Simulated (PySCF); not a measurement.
Gas-phase reaction: H2Se + 3 F2 → SeF4 + 2 HF

Method: PySCF energies plus ideal-gas RRHO corrections (1 bar). † marks an energy on the PBE0/def2-TZVP geometry and frequencies. MP2 freezes the core. All species are closed-shell singlets. Se: all electrons, no relativistic terms. MP2 isn't extrapolated to the basis-set limit.

ωB97X-V/def2-TZVP† gives ΔH°(298 K) = -1325 kJ.

**Question.** What do MP2/def2-TZVPP†, MP2/def2-SVP†, M06-2X/def2-TZVP† give?

**Answer.** MP2/def2-TZVPP†: -1417 kJ; MP2/def2-SVP†: -1278 kJ; M06-2X/def2-TZVP†: -1379 kJ. For scale, ΔH°(298 K) is -1325 kJ at this level, -1335 kJ at ωB97M-V/def2-TZVP†, and runs from -1417 to -1073 kJ over the 20 levels computed.
